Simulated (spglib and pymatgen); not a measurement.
An unreduced description of a crystal follows.

```
CELL_PARAMETERS angstrom
      6.55423     4.81683     8.78412
     10.66158    -1.45469     9.15846
     -2.88200    -2.64640   -12.71430
ATOMIC_POSITIONS crystal
  F  0.47132 0.74902 0.70210
  F  0.10934 0.37546 0.20210
  F  0.05080 0.06224 0.71257
  F  0.05080 0.56224 0.71257
  F  0.34488 0.87546 0.20210
  F  0.93901 0.84369 0.96257
  F  0.09342 0.07824 0.96257
  F  0.16259 0.28079 0.46257
  F  0.00818 0.04624 0.46257
  F  0.63028 0.37546 0.72304
  F  0.00191 0.78079 0.46257
  F  0.47618 0.57824 0.96257
  F  0.55080 0.56224 0.21257
  F  0.23578 0.24902 0.70210
  F  0.75672 0.24902 0.22304
  F  0.09969 0.34369 0.96257
  F  0.86582 0.87546 0.72304
  F  0.99226 0.74902 0.22304
  F  0.55080 0.06224 0.21257
  F  0.62542 0.54624 0.46257
  Fe 0.02964 0.89702 0.46257
  Fe 0.90240 0.39702 0.46257
  Fe 0.07196 0.22746 0.96257
  Fe 0.19920 0.72746 0.96257
  Rb 0.54323 0.40528 0.46257
  Rb 0.72931 0.21920 0.96257
  Rb 0.54023 0.04579 0.96257
  Rb 0.00733 0.57869 0.46257
  Rb 0.37229 0.90528 0.46257
  Rb 0.09427 0.54579 0.96257
  Rb 0.55837 0.71920 0.96257
  Rb 0.56137 0.07869 0.46257
```

Q: Find the space group, the conventional cell and the occupied Wyckoff positions.

A: Orthorhombic, point group mmm, Pearson symbol oP32; the primitive cell holds 32 atoms. Sites, in one of the equivalent choices of origin:

Space group Pnma (No. 62); a = 7.506 Å, b = 5.800 Å, c = 11.972 Å, α = β = γ = 90.00°

```json
[
 {"atom": "Rb", "site": "4c", "symmetry": ".m.", "x": "0.0164", "y": "0.7500", "z": "0.2230"},
 {"atom": "Rb", "site": "4c", "symmetry": ".m.", "x": "0.1570", "y": "0.2500", "z": "0.4145"},
 {"atom": "Fe", "site": "4c", "symmetry": ".m.", "x": "0.1652", "y": "0.2500", "z": "0.0636"},
 {"atom": "F", "site": "8d", "symmetry": "1", "x": "0.3132", "y": "0.0105", "z": "0.1178"},
 {"atom": "F", "site": "4c", "symmetry": ".m.", "x": "0.2186", "y": "0.7500", "z": "0.4197"},
 {"atom": "F", "site": "4a", "symmetry": "-1", "x": "0.0000", "y": "0.0000", "z": "0.0000"},
 {"atom": "F", "site": "4c", "symmetry": ".m.", "x": "0.0160", "y": "0.2500", "z": "0.1914"}
]
```

The structure is the DFT-relaxed one (GGA, GGA+U or r2SCAN) of Materials Project entry mp-28600. (spglib and pymatgen; tolerance 0.01 Å.)
